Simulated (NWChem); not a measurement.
```tsv
	SMILES	formula	geometry optimised at
A	[SiH3][Ge][I]	GeSiH3I, singlet	PBE0/def2-SVP
B	OCCO	C2H6O2	PBE0/def2-SVP
C	[SiH]S	SiH2S, singlet	PBE-D3(BJ)/def2-SVP
D	[SiH2]1COC=C1	C3H6OSi	PBE0/def2-SVP
```

Rank by dipole moment, lowest first, as NWChem gives it at B3LYP/def2-SVP; def2 core potentials past Kr. Flexible species stand in one conformer each, which need not be the lowest.

D (0.23 D), C (0.79 D), A (1.20 D), B (2.56 D)
